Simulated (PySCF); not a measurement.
Gas-phase reaction: B(OH)3 + BH3 ⇌ B2O3 + 3 H2

Method: PySCF energies plus ideal-gas RRHO corrections (1 bar). † marks an energy on the PBE0/def2-TZVP geometry and frequencies. MP2 freezes the core. All species are closed-shell singlets. B3LYP is the form with VWN-RPA correlation. MP2 isn't extrapolated to the basis-set limit.

MP2/def2-SVP† gives ΔH°(298 K) = 24 kJ.

### Question
What do MP2/def2-TZVPP†, B3LYP/def2-TZVP†, ωB97M-V/def2-TZVP† give?

### Answer
MP2/def2-TZVPP†: 59 kJ; B3LYP/def2-TZVP†: 43 kJ; ωB97M-V/def2-TZVP†: 70 kJ. For scale, ΔH°(298 K) is 24 kJ at this level, 70 kJ at ωB97M-V/def2-TZVP†, and runs from -4 to 113 kJ over the 20 levels computed.
